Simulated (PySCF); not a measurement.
One ligand Y is varied and pulled off as a radical: Zn(F)1–Y. Gas-phase values, no solvent. One relaxed conformer stands for each flexible species; it need not be the lowest. Multiplicities are imposed; where one is given, others were not computed. Strings in code marks are SMILES.

All values below come from PBE-D3(BJ)/def2-TZVP // PBE-D3(BJ)/def2-SVP in PySCF. 

| species | HOMO (eV) | mean distance from the central atom to its bonded neighbours (Å) | coordination number |
|---|---|---|---|
| Y = Cl ([Zn(F)(Cl)]) | -7.96 | 1.921 | 2 |
| Y = F ([Zn(F)2]) | -8.58 | 1.739 | 2 |
| Y = Br ([Zn(F)(Br)]) | -7.58 | 1.987 | 2 |
| Y = OH ([Zn(F)(OH)]) | -7.12 | 1.760 | 2 |
| Y = NH2 ([Zn(F)(NH2)]) | -6.26 | 1.788 | 2 |
| Y = CH3 | -7.63 | 1.838 | 2 |
